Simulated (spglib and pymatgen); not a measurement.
The cell below is in an arbitrary setting: basis, origin, orientation and order of atoms are not standard.

```cif
data_O16Pr4Sb4
_chemical_formula_sum 'O16 Pr4 Sb4'
_space_group_name_H-M_alt 'P 1'
_space_group_IT_number 1
_cell_length_a 5.55617
_cell_length_b 7.69016
_cell_length_c 9.50354
_cell_angle_alpha 81.293
_cell_angle_beta 54.222
_cell_angle_gamma 90.000
loop_
_space_group_symop_operation_xyz
  'x, y, z'
loop_
_atom_site_label
_atom_site_type_symbol
_atom_site_fract_x
_atom_site_fract_y
_atom_site_fract_z
_atom_site_occupancy
O1 O 0.71747 0.42133 0.65530 1
O2 O 0.82481 0.75471 0.04796 1
O3 O 0.77406 0.20918 0.92851 1
O4 O 0.00681 0.52890 0.80712 1
O5 O 0.98874 0.91642 0.23315 1
O6 O 0.26172 0.25962 0.97011 1
O7 O 0.99868 0.91642 0.73315 1
O8 O 0.53299 0.75471 0.54796 1
O9 O 0.25178 0.25962 0.47011 1
O10 O 0.42782 0.96686 0.77475 1
O11 O 0.42565 0.42133 0.15530 1
O12 O 0.41779 0.64714 0.89614 1
O13 O 0.24365 0.64714 0.39614 1
O14 O 0.82264 0.20918 0.42851 1
O15 O 0.83267 0.52890 0.30712 1
O16 O 0.47640 0.96686 0.27475 1
Pr1 Pr 0.49764 0.93556 0.00259 1
Pr2 Pr 0.29956 0.24048 0.70067 1
Pr3 Pr 0.75282 0.24048 0.20067 1
Pr4 Pr 0.95090 0.93556 0.50259 1
Sb1 Sb 0.65782 0.75178 0.30120 1
Sb2 Sb 0.59264 0.42426 0.90206 1
Sb3 Sb 0.19350 0.75178 0.80120 1
Sb4 Sb 0.05696 0.42426 0.40206 1
```

**Question.** Reduce this cell to its standard setting and name the space group.

**Answer.** Monoclinic, point group 2/m, Pearson symbol mP24; the primitive cell holds 24 atoms. Sites, in one of the equivalent choices of origin:

Space group P2₁/c (No. 14); a = 7.6902 Å, b = 5.5562 Å, c = 7.7101 Å, α = 90.00°, β = 100.75°, γ = 90.00°

| atom | site | symmetry | x | y | z |
|---|---|---|---|---|---|
| Pr | 4e | 1 | 0.8475 | 0.2734 | 0.0990 |
| Sb | 4e | 1 | 0.3362 | 0.2678 | 0.1996 |
| O | 4e | 1 | 0.1212 | 0.4757 | 0.1731 |
| O | 4e | 1 | 0.3333 | 0.1459 | 0.4463 |
| O | 4e | 1 | 0.1716 | 0.0050 | 0.1315 |
| O | 4e | 1 | 0.5591 | 0.0871 | 0.2055 |

The structure is the DFT-relaxed one (GGA, GGA+U or r2SCAN) of Materials Project entry mp-13194. By spglib and pymatgen, symprec 0.01 Å.
